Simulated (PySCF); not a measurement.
Gas-phase reaction: 2 (CH3)2S = CS2 + 5 H + C3H7 (i-propyl)

Method: PySCF energies (xtb for GFN2) plus ideal-gas RRHO corrections (1 bar). † marks an energy on the PBE0/def2-TZVP geometry and frequencies; other levels use their own. MP2 freezes the core. Open shells (unrestricted): H (multiplicity 2), C3H7 (i-propyl) (multiplicity 2); the rest are closed-shell singlets. GFN2 has no spin-polarisation term. MP2 isn't extrapolated to the basis-set limit.

```csv
level,"ΔH°(298 K), kJ"
GFN2-xTB,[?]
HF/def2-TZVP†,1077
M06-2X/def2-TZVP†,1357
MP2/def2-SVP†,1203
PBE0/def2-TZVP,[?]
ωB97M-V/def2-TZVP†,[?]
ωB97X-V/def2-TZVP†,1384
```

Problem. Fill in the missing entries.

Solution. 
- GFN2-xTB, ΔH°(298 K), kJ: 1609
- PBE0/def2-TZVP, ΔH°(298 K), kJ: 1323
- ωB97M-V/def2-TZVP†, ΔH°(298 K), kJ: 1372
